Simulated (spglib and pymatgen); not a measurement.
## MnHO2 structure problem

```
CELL_PARAMETERS angstrom
      2.82967    -1.44406     0.00000
      2.82967     1.44406     0.00000
     -1.43125     0.00000     4.53136
ATOMIC_POSITIONS crystal
  Mn 0.02209 0.02209 0.98123
  H  0.51566 0.51566 0.44528
  O  0.44483 0.44483 0.21753
  O  0.61037 0.61037 0.77118
```

**Question.** Give it as an XYZ file.

**Answer.** 
```xyz
4
Lattice="2.8297 -1.4441 0.0000 2.8297 1.4441 0.0000 -1.4313 0.0000 4.5314" Properties=species:S:1:pos:R:3 pbc="T T T"
Mn    -1.2794     0.0000     4.4463
H      2.2810     0.0000     2.0177
O      2.2061     0.0000     0.9857
O      2.3505     0.0000     3.4945
```

Structure: Materials Project mp-1002573, relaxed with DFT. By spglib and pymatgen, symprec 0.01 Å.
